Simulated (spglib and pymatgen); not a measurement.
## CaCuO2: a form to analyse

```yaml
crystal:
  lattice:
    - [5.46027, 0.00000, 0.00000]
    - [0.00000, 11.13507, 0.00000]
    - [0.00000, 0.00000, 3.20286]
  atoms:
    - { symbol: Ca, position: [0.97556, 0.86271, 0.50463] }
    - { symbol: Ca, position: [0.02444, 0.13729, 0.50463] }
    - { symbol: Ca, position: [0.47556, 0.63729, 0.49537] }
    - { symbol: Ca, position: [0.52444, 0.36271, 0.49537] }
    - { symbol: Cu, position: [0.48499, 0.87812, 0.00707] }
    - { symbol: Cu, position: [0.51501, 0.12188, 0.00707] }
    - { symbol: Cu, position: [0.98499, 0.62188, 0.99293] }
    - { symbol: Cu, position: [0.01501, 0.37812, 0.99293] }
    - { symbol: O, position: [0.77330, 0.24569, 0.99901] }
    - { symbol: O, position: [0.22670, 0.75431, 0.99901] }
    - { symbol: O, position: [0.27330, 0.25431, 0.00099] }
    - { symbol: O, position: [0.72670, 0.74569, 0.00099] }
    - { symbol: O, position: [0.75649, 0.99390, 0.01555] }
    - { symbol: O, position: [0.24351, 0.00610, 0.01555] }
    - { symbol: O, position: [0.25649, 0.50610, 0.98445] }
    - { symbol: O, position: [0.74351, 0.49390, 0.98445] }
```

**Question.** Give the reciprocal lattice vectors (with 2π) and the volume of the Brillouin zone.

**Answer.** rows in 1/Å:
```
1.1507  0.0000  0.0000
0.0000  0.5643  0.0000
0.0000  0.0000  1.9617
```

Zone volume 1.274 Å⁻³.

**Question.** Reduce the Γ-centred 6×3×10 Monkhorst–Pack mesh by symmetry and time reversal: how many points are left?

**Answer.** 48 of 180.

The structure is the DFT-relaxed one (GGA, GGA+U or r2SCAN) of Materials Project entry mp-554775. Analysis: spglib and pymatgen, 0.01 Å.
